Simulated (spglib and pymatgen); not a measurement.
TbB2Ru3: hexagonal, a = 5.4811 Å, b = 5.4811 Å, c = 3.0224 Å, α = 90.00°, β = 90.00°, γ = 120.00°.

Q: Compute d for (1 -2 1) and (1 -2 2) and their interplanar angle.

A: d(1 -2 1) = 2.030 Å, d(1 -2 2) = 1.323 Å, angle between normals 18.9°; both lie in the zone [-2 -1 0].

Q: Give the spacings of the planes (-1 3 3) and (-2 3 3) and the angle between them.

A: d(-1 3 3) = 0.878 Å, d(-2 3 3) = 0.878 Å, angle between normals 10.6°; both lie in the zone [0 -1 1].

Q: Give the spacings of the planes (312) and (320) and the angle between them.

A: d(312) = 0.993 Å, d(320) = 1.089 Å, angle between normals 42.0°; both lie in the zone [-4 6 3].

Coordinates from mp-3186 of the Materials Project (computed, not measured). By spglib and pymatgen, symprec 0.01 Å.
